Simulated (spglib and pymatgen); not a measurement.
Space group P6₃mc (No. 186); a = 10.1934 Å, b = 10.1934 Å, c = 7.9039 Å, α = 90.00°, β = 90.00°, γ = 120.00°

```
atom  site  symmetry       x       y       z
----  ----  --------  ------  ------  ------
K       6c       .m.  0.1473  0.2946  0.0464
K       6c       .m.  0.0536  0.5268  0.3655
Zn      2b       3m.  0.6667  0.3333  0.2502
Se      2b       3m.  0.3333  0.6667  0.0710
Se      6c       .m.  0.3935  0.1967  0.1508
```

Task: Treat the ions as point charges K +1, Zn +2, Se -2: what are the Madelung potentials and the lattice sum per formula unit?

Result: Ewald energy -103.94 eV per K6ZnSe4 (-10029 kJ/mol). Potentials: K (6c at 0.147, 0.295, 0.046) -7.73 V, K (6c at 0.054, 0.527, 0.366) -7.51 V, Zn (2b) -19.09 V, Se (2b) 15.47 V, Se (6c) 15.51 V (zero of potential: the cell average). This is the point-charge term alone, without repulsion, polarisation or covalency.

Coordinates from mp-1147626 of the Materials Project (computed, not measured). (spglib and pymatgen; tolerance 0.01 Å.)
